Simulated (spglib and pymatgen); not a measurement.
**CsFeCl4 structure problem**

The cell below is in an arbitrary setting: basis, origin, orientation and order of atoms are not standard.

```yaml
crystal:
  lattice:
    - [2.78626, 2.92114, -11.02900]
    - [1.87818, 11.21437, 3.44472]
    - [6.14822, 2.81020, 2.29753]
  atoms:
    - { symbol: Cl, position: [0.88243, 0.46366, 0.44320] }
    - { symbol: Cl, position: [0.38243, 0.78078, 0.12608] }
    - { symbol: Cl, position: [0.70091, 0.70366, 0.95488] }
    - { symbol: Cl, position: [0.68841, 0.28078, 0.12608] }
    - { symbol: Cl, position: [0.86993, 0.04078, 0.11776] }
    - { symbol: Cl, position: [0.99816, 0.32480, 0.08206] }
    - { symbol: Cl, position: [0.20091, 0.54078, 0.11776] }
    - { symbol: Cl, position: [0.49816, 0.91964, 0.48722] }
    - { symbol: Cl, position: [0.36993, 0.20366, 0.45152] }
    - { symbol: Cl, position: [0.36993, 0.20366, 0.95488] }
    - { symbol: Cl, position: [0.18841, 0.96366, 0.44320] }
    - { symbol: Cl, position: [0.20091, 0.54078, 0.61440] }
    - { symbol: Cl, position: [0.70091, 0.70366, 0.45152] }
    - { symbol: Cl, position: [0.07268, 0.82480, 0.08206] }
    - { symbol: Cl, position: [0.57268, 0.41964, 0.48722] }
    - { symbol: Cl, position: [0.86993, 0.04078, 0.61440] }
    - { symbol: Cs, position: [0.46613, 0.53681, 0.87005] }
    - { symbol: Cs, position: [0.60471, 0.03681, 0.87005] }
    - { symbol: Cs, position: [0.96613, 0.70763, 0.69923] }
    - { symbol: Cs, position: [0.10471, 0.20763, 0.69923] }
    - { symbol: Fe, position: [0.35480, 0.06726, 0.33960] }
    - { symbol: Fe, position: [0.85480, 0.17718, 0.22968] }
    - { symbol: Fe, position: [0.21604, 0.67718, 0.22968] }
    - { symbol: Fe, position: [0.71604, 0.56726, 0.33960] }
```

Question: What is the symmetry of this crystal? Give space group, standard cell and sites.

Answer: Orthorhombic, point group mmm, Pearson symbol oP24; the primitive cell holds 24 atoms. Sites, in one of the equivalent choices of origin:

Space group Pnma (No. 62); a = 11.7446 Å, b = 7.1398 Å, c = 9.4963 Å, α = 90.00°, β = 90.00°, γ = 90.00°

```csv
atom,site,symmetry,x,y,z
Cs,4c,.m.,0.1807,0.2500,0.1646
Fe,4c,.m.,0.0694,0.2500,0.6950
Cl,8d,1,0.0845,0.0017,0.8314
Cl,4c,.m.,0.0970,0.7500,0.4086
Cl,4c,.m.,0.2127,0.2500,0.5474
```

Coordinates from mp-27570 of the Materials Project (computed, not measured). Worked out with spglib and pymatgen to 0.01 Å.
